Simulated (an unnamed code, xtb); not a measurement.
One start, two levels: [Ga(Me)2(NH3)]+ (intended: bonds 2 C–Ga, 6 C–H, 1 Ga–N, 3 H–N), reference geometry (rough xTB geometry).

```xyz
13

Ga    -0.4231     0.1847     0.2109
C     -1.4876     0.6597    -1.4594
H     -0.8897     1.3158    -2.0949
H     -2.4122     1.1694    -1.1819
H     -1.7324    -0.2544    -2.0055
C     -0.0429    -0.0230     2.1996
H      0.7917    -0.7112     2.3395
H     -0.9283    -0.4163     2.7032
H      0.2048     0.9482     2.6357
N      1.4862    -0.6130    -0.7190
H      1.4367    -1.6199    -0.8893
H      2.3002    -0.4613    -0.1193
H      1.6966    -0.1789    -1.6197
```
Charge +1, spin multiplicity 1.

With GFN2-xTB (xtb) the first stationary point (minimum) lies 0.37 kcal/mol below the start; the intended bonds are there; point group C1.

Question: What does PBE0/def2-TZVP, restricted (unnamed code) give from the same start?

Answer: The same connectivity: the first stationary point (minimum) lies 5.67 kcal/mol below the start; the intended bonds are there; point group C1.
Distances (Å): Ga1–C2 1.930, Ga1–C6 1.931, Ga1–N10 2.113, C2–H3 1.093, C2–H4 1.090, C2–H5 1.093, C6–H7 1.093, C6–H8 1.090, C6–H9 1.093, N10–H11 1.019, N10–H12 1.018, N10–H13 1.018; angles (°): C2–Ga1–C6 149.3, C2–Ga1–N10 105.4, C6–Ga1–N10 105.3, Ga1–C2–H3 110.2, Ga1–C2–H4 110.7, Ga1–C2–H5 110.5, H3–C2–H4 108.5, H3–C2–H5 108.1, H4–C2–H5 108.7, Ga1–C6–H7 110.5, Ga1–C6–H8 110.7, Ga1–C6–H9 110.2, H7–C6–H8 108.8, H7–C6–H9 108.1 (the first ones only).  Bonds are judged by distance (1.2 times the sum of covalent radii, 1.32 for bridging hydrogen, 1.5 where pieces are held stiffly; atoms across a flat four-ring of two O, N, S or halogen bridges, and doubly bridged s-block atoms, are not joined).
